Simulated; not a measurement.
## Sensitivity of a calculation on Mg2Sn (Fd-3m, 6 atoms in the cell) to its settings

```
CELL_PARAMETERS angstrom
      0.00000     4.19160     4.19160
      4.19160     0.00000     4.19160
      4.19160     4.19160     0.00000
ATOMIC_POSITIONS crystal
  Mg 0.12500 0.12500 0.12500
  Mg 0.62500 0.12500 0.12500
  Mg 0.12500 0.62500 0.12500
  Mg 0.12500 0.12500 0.62500
  Sn 0.75000 0.75000 0.75000
  Sn 0.50000 0.50000 0.50000
```

Base run A: PBE, self-consistent single point.

Its settings: basis.ecutwfc = 30.9 Ry; kpoints.mp_grid.grid = 7 7 7; hamiltonian.xc = pbe; hamiltonian.pseudopotentials = {kind: paw} (the program's default PAW files); scf.occupations.method = gaussian; scf.occupations.width = 0.0073 Ry.

The starting cell was generated: these elements placed on a structure prototype, without a prior relaxation; it need not be a known phase or ordering of this composition. Its lattice was rescaled by a random factor within 2.5 % of one. The program's pressure includes its estimate of the finite-basis (Pulay) stress.

ΔF is the free energy per atom less that of run A. 

Runs D sample the zone with one or two k-points, far too few for so small a cell.

Runs:
- B: scf.convergence.dr2_threshold: default (1e-07 eV) → 0.001 eV
- C: kpoints.mp_grid.grid: 7 7 7 → 6 6 6
- D: kpoints.mp_grid.grid: 7 7 7 → 1 1 1
- E: scf.occupations.method: gaussian → cold; scf.occupations.width: 0.0073 Ry → 0.0037 Ry
- F: scf.mixing.preconditioner: default (the program chose Kerker) → kerker; scf.mixing.q_tf: default → 3
- G: scf.mixing.algorithm: default (the program chose MSR1) → anderson

```
run  ΔF (meV/atom)  pressure (GPa)  k-points
---  -------------  --------------  --------
A             0.00           -0.71        20
B             0.00           -0.71        20
C            -10.3           -0.52        16
D           1352.1            5.95         1
E             1.88           -0.71        20
F             0.00           -0.71        20
G             0.00           -0.71        20
```

Run F against A: The free energy stays essentially unchanged (within 1 meV/atom) and the pressure stays at -0.71 GPa.

Run C against A: The free energy drops by 10.3 meV/atom and the pressure goes from -0.71 to -0.52 GPa.

Keys are those of the program.
